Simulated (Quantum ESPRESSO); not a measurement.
NaNbSO2, space group P4/mmm (No. 123):

```
CELL_PARAMETERS angstrom
      3.93913     0.00000     0.00000
      0.00000     3.93913     0.00000
      0.00000     0.00000     5.02040
ATOMIC_POSITIONS crystal
  Na 0.00000 0.00000 0.00000
  Nb 0.50000 0.50000 0.50000
  S  0.50000 0.50000 0.00000
  O  0.00000 0.50000 0.50000
  O  0.50000 0.00000 0.50000
```
The cell was made here from a computed Materials Project entry: one of 3 O replaced by S, cell and atoms relaxed (PBE without dispersion, pw.x of a modified build of Quantum ESPRESSO, symmetry kept). The parent is NaNbO3 in Pm-3m; whether this form has been observed was not checked. The swapped cell is a model, not a known phase. Stability against distortions was not tested. The run has no spin polarisation.

```json
[
 {"site": "Na", "Wyckoff letter": "a", "site symmetry": "4/mmm"},
 {"site": "Nb", "Wyckoff letter": "d", "site symmetry": "4/mmm"},
 {"site": "S", "Wyckoff letter": "c", "site symmetry": "4/mmm"},
 {"site": "O", "Wyckoff letter": "e", "site symmetry": "mmm"}
]
```

Cores are frozen. Against all-electron runs on small test molecules, this scheme's |Vzz| missed by −3 % on S, −2 to +6 % on O. Na, Nb had no test against all-electron runs.

Task: Where does symmetry force the field gradient to vanish or to be axial, and what does the PAW reconstruction of the field gradient on a scalar-relativistic PBE ground state (Quantum ESPRESSO, JTH datasets) give?

Result: 
```tsv
site	by symmetry	Vzz (a.u.)	η_Q
Na	axial, η = 0 (an axis of order 3 or more)	0.145	0.00
Nb	axial, η = 0 (an axis of order 3 or more)	2.442	0.00
S	axial, η = 0 (an axis of order 3 or more)	0.615	0.00
O	η is free	0.326	0.81
```
